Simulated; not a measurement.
Quick settings and what they miss: LaCu₂Sn₂ (P1, 10 atoms in the cell)

Self-consistent single point.

```
La(CuSn)2
1.0
    4.48995     0.00000     0.00000
    0.00000     4.48995     0.00000
    0.00000     0.00000    10.64532
La Cu Sn
2 4 4
Direct
  0.49352   0.01239   0.76022
  0.00000   0.49487   0.23887
  0.00341   0.49416   0.63278
  0.50045   0.99688   0.36678
  0.00478   0.00108   0.99974
  0.50339   0.50661   0.99888
  0.49661   0.50278   0.50390
  0.99583   0.99415   0.50039
  0.00095   0.49943   0.87485
  0.50106   0.99766   0.12358
```

Method of the run: r2SCAN, PAW files made with PBE (plane waves).

Base settings: basis.ecutwfc = 500 eV; kpoints.mp_grid.grid = 5 5 2; hamiltonian.xc = r2scan; hamiltonian.pseudopotentials = {kind: paw} (the program's default PAW files); scf.occupations.method = methfessel_paxton; scf.occupations.width = 0.272 eV.

Tight run (finer mesh or higher cutoff; not a proven limit): basis.ecutwfc: 500 eV → 700 eV; kpoints.mp_grid.grid: 5 5 2 → 7 7 3; scf.convergence.dr2_threshold: default (1e-07 eV) → 1e-09 eV. It gave Fermi level (on the code's own zero) 12.97 eV; pressure 0.15 GPa; largest force (vector length) 0.317 eV/Å.

Quick runs, as changes from the base:
- A: the base itself
- B: basis.ecutwfc: 500 eV → 210 eV; kpoints.mp_grid.grid: 5 5 2 → 4 4 4; hamiltonian.xc: r2scan → lda [LDA (PW92)]
- C: basis.ecutwfc: 500 eV → 250 eV; kpoints.mp_grid.grid: 5 5 2 → 1 1 1; hamiltonian.xc: r2scan → lda [LDA (PW92)]
- D: basis.ecutwfc: 500 eV → 350 eV; kpoints.mp_grid.grid: 5 5 2 → 4 4 4; kpoints.mp_grid.shift: default → 0.5 0.5 0.5
- E: basis.ecutwfc: 500 eV → 300 eV; kpoints.mp_grid.grid: 5 5 2 → 3 3 3; scf.occupations.method: methfessel_paxton → gaussian; scf.occupations.width: 0.272 eV → 0.136 eV; kpoints.mp_grid.shift: default → 0.5 0.5 0.5

Energies are extrapolated to zero smearing width, which holds to low order in the width alone.

Dashes: energy of B, C, another energy zero; count of B, C, another kind of functional, whose work the count does not hold; time of C, under 30 s.

† marks runs with another functional, U, potentials or spin treatment: their distance from the tight run is not a convergence error alone.

The count of work is k-points × plane waves × bands × iterations; it is no time. Core times come from one kind of shared machine and are given to one figure; runs under 30 s give none.

Pressures in the table are the program's without its Pulay estimate, at a fixed set of plane waves; the tight run's value above holds the estimate.

The starting cell comes from a database of computed structures (which also holds hypothetical and non-ambient phases and stackings), without a prior relaxation at this level. Its atoms were displaced at random from the sites of space group no. 129. Spin polarisation is off.

```csv
run,energy less tight (meV/atom),pressure less tight (GPa),largest miss in a force vector (eV/Å),count of work / tight,core time / tight (rough)
A,-7.3,-0.15,0.123,0.18,0.2
B†,–,-148.48,0.133,–,0.06
C†,–,-42.45,1.036,–,–
D,22.8,-0.21,0.172,0.11,0.2
E,93.0,-5.95,0.220,0.039,0.06
```

Among the runs at the tight run's level, the energy misses run from 7.3 to 93.0 meV/atom.

Left out of this page: 1 run of the series outside the window shown, repeating another row's setting, or not comparable.

Keys are those of the program.
